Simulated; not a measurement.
A self-consistent single point of a (001) slab of Cu (cut from a parent of space group no. 225; 6 atoms in the cell) with the unnamed code

Computed with PBE, PAW files (plane waves; the unnamed code).

This input was run:

Input for a build of the unnamed code from before 0.2:
```yaml
crystal:
  lattice:
    - [2.558463, 0.000000, 0.000000]
    - [-2.558463, 2.558463, 0.000000]
    - [0.000000, 0.000000, 20.943600]
  atoms:
    - { symbol: Cu, position: [0.000000, 0.000000, 0.371889] }
    - { symbol: Cu, position: [0.000000, 0.500000, 0.286484] }
    - { symbol: Cu, position: [0.000000, 0.000000, 0.542705] }
    - { symbol: Cu, position: [0.000000, 0.500000, 0.457300] }
    - { symbol: Cu, position: [0.000000, 0.000000, 0.713516] }
    - { symbol: Cu, position: [0.000000, 0.500000, 0.628111] }
kpoints:
  mp_grid: { grid: [12, 12, 1] }
hamiltonian:
  xc: pbe
  pseudopotentials: { paw: { folder: ./paw }, kind: paw }
scf:
  occupations: { method: fermi_dirac, width: 0.01 Ry }
output:
  forces: true
  eigenvalues: true
  stress: true
```

Output, abridged:

```
WARN the atoms were moved onto the symmetric positions of the space group found under crystal.symmetry.tolerance 1.0e-5 (fractional …
WARN basis.ecutwfc = 420 eV, the default
WARN dft: RAYON_NUM_THREADS=1 ignored (pool sized by the plan → 1); use --threads N
scf.n_bands auto-derived: 70 (N_el = 114.0; filled up to band 57; 69 by the electrons, moments and atoms)
Pseudopotentials: kind: paw
Pseudopotential: Cu, paw, valence charge 19
Crystal: 6 atoms, lattice volume = 137.091 Å³
Basis set: ecut = 420 eV, 2697 PW (Γ), exchange–correlation on 36×50×288 points (8 copies of the dense FFT grid, shifted against one another)
Bands: 70, of which v1, the nominal top of the filled ones, is band 57 counted from 1 (56 counted from 0)
Symmetry: 16 space group operations
Space group: P4/nmm (ITA 129), of the structure as read, at distance tolerance 5.2e-5 Å
k-points: 28 of 144
Initial density: superposition of atomic densities (neutral atoms: chi_scale 0, normalization atom)
Initial wavefunctions: pseudopotential atomic-orbital guess
Eigensolver: davidson
Functional: x = pbe(κ = 0.804, μ = 0.2195149727645171), c = pbe(β = 0.06672455060314922)
SCF iter   1: F=—  HF=-39754.927220 eV  |F-HF|=—  |Δ(HF+E_count)|=         —  Δρ=1.83e-1  dr2=2.78e1  ethr=3.10e-3  ⟨swp⟩=6.8  Hψ=7841  notcnv=0  defer=36
all-band conjugate gradients solve this SCF's bands
preconditioner: auto → LDOS
SCF iter   2: F=—  HF=-39788.699986 eV  |F-HF|=—  |Δ(HF+E_count)|=    3.38e1  Δρ=3.85e-1  dr2=1.19e2  ethr=3.10e-3  ⟨swp⟩=4.0  Hψ=6587  notcnv=0  defer=95  recentre
SCF iter   3: F=—  HF=-39750.242741 eV  |F-HF|=—  |Δ(HF+E_count)|=    3.85e1  Δρ=4.30e-2  dr2=1.67e0  ethr=3.10e-3  ⟨swp⟩=4.0  Hψ=5369  notcnv=0  defer=118
SCF iter   4: F=—  HF=-39749.977516 eV  |F-HF|=—  |Δ(HF+E_count)|=   2.65e-1  Δρ=1.75e-2  dr2=2.33e-1  ethr=1.47e-3  ⟨swp⟩=2.2  Hψ=3393  notcnv=0  defer=111
SCF iter   5: F=—  HF=-39749.930205 eV  |F-HF|=—  |Δ(HF+E_count)|=   4.73e-2  Δρ=4.31e-3  dr2=1.58e-2  ethr=2.04e-4  ⟨swp⟩=2.0  Hψ=3169  notcnv=0  defer=112
SCF iter   6: F=—  HF=-39749.933244 eV  |F-HF|=—  |Δ(HF+E_count)|=   3.04e-3  Δρ=9.23e-4  dr2=1.14e-3  ethr=1.38e-5  ⟨swp⟩=2.0  Hψ=2891  notcnv=0  defer=112
SCF iter   7: F=—  HF=-39749.934256 eV  |F-HF|=—  |Δ(HF+E_count)|=   1.01e-3  Δρ=4.30e-4  dr2=1.82e-4  ethr=1.00e-6  ⟨swp⟩=2.0  Hψ=2898  notcnv=0  defer=112
SCF iter   8: F=—  HF=-39749.934255 eV  |F-HF|=—  |Δ(HF+E_count)|=   1.01e-6  Δρ=2.71e-4  dr2=7.72e-5  ethr=1.60e-7  ⟨swp⟩=2.0  Hψ=2735  notcnv=0  defer=112
SCF iter   9: F=—  HF=-39749.934229 eV  |F-HF|=—  |Δ(HF+E_count)|=   2.52e-5  Δρ=5.65e-5  dr2=7.74e-6  ethr=6.77e-8  ⟨swp⟩=2.0  Hψ=2537  notcnv=0  defer=113
SCF iter  10: F=—  HF=-39749.934232 eV  |F-HF|=—  |Δ(HF+E_count)|=   2.89e-6  Δρ=2.93e-5  dr2=6.47e-7  ethr=6.79e-9  ⟨swp⟩=2.0  Hψ=2763  notcnv=0  defer=113
SCF iter  11: F=—  HF=-39749.934233 eV  |F-HF|=—  |Δ(HF+E_count)|=   4.28e-7  Δρ=1.06e-5  dr2=1.17e-7  ethr=8.77e-11  ⟨swp⟩=13.0  Hψ=9920  notcnv=0
SCF iter  12: F=-39749.934233 eV  HF=-39749.934233 eV  |F-HF|=3.64e-11  |Δ(HF+E_count)|=   2.18e-8  Δρ=2.14e-6  dr2=7.20e-9  ethr=8.77e-11  ⟨swp⟩=6.6  Hψ=7089  notcnv=0
SCF 1 converged in 12 iterations: F = -39749.934233 eV  dr2 = 7.20e-9
SCF converged after 12 iterations
Free energy (F): -39749.934233 eV
Harris-Foulkes:  -39749.934233 eV  (|F-HF|=3.64e-11)
Internal energy: -39749.815806 eV  (E = F + TS)
E sigma→0 (E₀):  -39749.875019 eV
Entropy (-TS):   -0.118427 eV (-19.738 meV/atom)
Fermi energy:    6.303565 eV
--- Per-component energies (eV) ---
  E_band       = -3332.640982
  E_kinetic    = 1568.713034
  E_local      = -179365.267269  (includes V_loc(G=0)·N_el)
  E_nonlocal   = 5348.575045
  E_hartree    = 87054.012491
  E_xc         = -411.005247
  E_vxc        = -530.447531  (∫ρ·V_xc dr)
  E_paw        = -10897.388387  (= ΣΔE_a)
  E_vpaw       = -4462.239449  (= ΣTr[D̂ρ^β])
  E_aug_tail   = 0.005815  (compensation charges beyond the density's cutoff)
  E_ewald      = 56952.538713
  E_smearing   = -0.118427  (= −TS)
  E_closure    = -0.000000  (closes the sum)
  Σ components = -39749.934233   (vs F -39749.934233, Δ=0.00e0)
--- Forces (eV/Å), atoms counted from 1 ---
  atom   1  Cu     0.00000000     0.00000000    -0.23207801
  atom   2  Cu     0.00000000     0.00000000     0.07592640
  atom   3  Cu     0.00000000     0.00000000    -0.00376440
  atom   4  Cu     0.00000000     0.00000000     0.00376440
  atom   5  Cu     0.00000000    -0.00000000    -0.07592640
  atom   6  Cu     0.00000000     0.00000000     0.23207801
  max |Σ_I F_I| component: 2.65e-28 eV/Å
--- Stress (GPa, compression-positive) ---
       -0.667518       0.000000       0.000000
        0.000000      -0.667518       0.000000
        0.000000       0.000000       0.653291
  P = ⅓ Tr σ = -0.2272 GPa (-2.272 kbar)
  The stress holds the Pulay correction. Without it, at fixed plane waves, as pw.x and ABINIT print it: P = -0.2936 GPa
--- Band table (eV; the first three rows and the last of 28) ---
  k-point 0: bands = ["-106.2954", "-106.2910", "-106.2848", "-106.2791", "-105.8162", "-105.8162", "-63.7035", "-63.6772", "-63.6474", "-63.6474", "-63.6444", "-63.6382", "-63.6382", "-63.6243", "-63.6243", "-63.6175", "-63.6114", "-63.6114", [...]
  k-point 1: bands = ["-106.2948", "-106.2906", "-106.2845", "-106.2791", "-105.8159", "-105.8159", "-63.7022", "-63.6781", "-63.6503", "-63.6499", "-63.6465", "-63.6377", "-63.6367", "-63.6296", "-63.6242", "-63.6162", "-63.6146", "-63.6117", [...]
  k-point 2: bands = ["-106.2932", "-106.2894", "-106.2840", "-106.2791", "-105.8150", "-105.8150", "-63.6989", "-63.6819", "-63.6614", "-63.6572", "-63.6439", "-63.6396", "-63.6383", "-63.6362", "-63.6241", "-63.6212", "-63.6167", "-63.6127", [...]
  k-point 27: bands = ["-106.2790", "-106.2790", "-106.2777", "-106.2777", "-105.8070", "-105.8070", "-63.7065", "-63.7065", "-63.6922", "-63.6922", "-63.6719", "-63.6719", "-63.6536", "-63.6536", "-63.6509", "-63.6509", "-63.6494", "-63.6494", [...]
```

The run converged in 12 iterations.

The starting cell comes from a database of computed structures (which also holds hypothetical and non-ambient phases and stackings), without a prior relaxation at this level. The slab is cut from that crystal, and its faces are unrelaxed. Its lattice was rescaled in the plane by a random factor within 2.5 % of one. Spin polarisation is off.
